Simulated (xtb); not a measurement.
C$_{3}$H$_{8}$O, charge +1, doublet, at a GFN2-xTB geometry (a state made from the parent by changing its charge; the spin is typed, not shown lowest). Base run: GFN2-xTB (xtb).

The xtb input:
```
$ xtb mol.xyz --gfn 2 --chrg 1 --uhf 1 --json

# file mol.xyz
12

C     -1.11686068     0.91448982    -0.18267305
C     -0.00600462    -0.10553909    -0.23022074
C      1.42178445     0.38014405     0.02525684
O     -0.23004934    -1.29325109     0.38519967
H     -0.85733112     1.80854267    -0.74313154
H     -1.30269267     1.20090080     0.85824662
H     -2.06150487     0.52287621    -0.56590955
H      0.10248991    -0.34324818    -1.33571515
H      1.48797609     0.65481127     1.08373012
H      2.15372029    -0.41439145    -0.12331973
H      1.67146351     1.23495232    -0.59517657
H     -1.14724139    -1.45300350     0.66550005
```

The base run was repeated with changes; each row names its change, and settings that it needs were set with it.

| change | ΔE vs base (kJ/mol) | SCF cycles |
|---|---|---|
| base | 0.00 | 11 |
| etemp = 3000 | -7.09 | 11 |
| gbsa = chcl3 | -215.5 | 10 |

ALPB and GBSA are two models with their own fitted parameters for each solvent, which aren't always the measured dielectric constant.
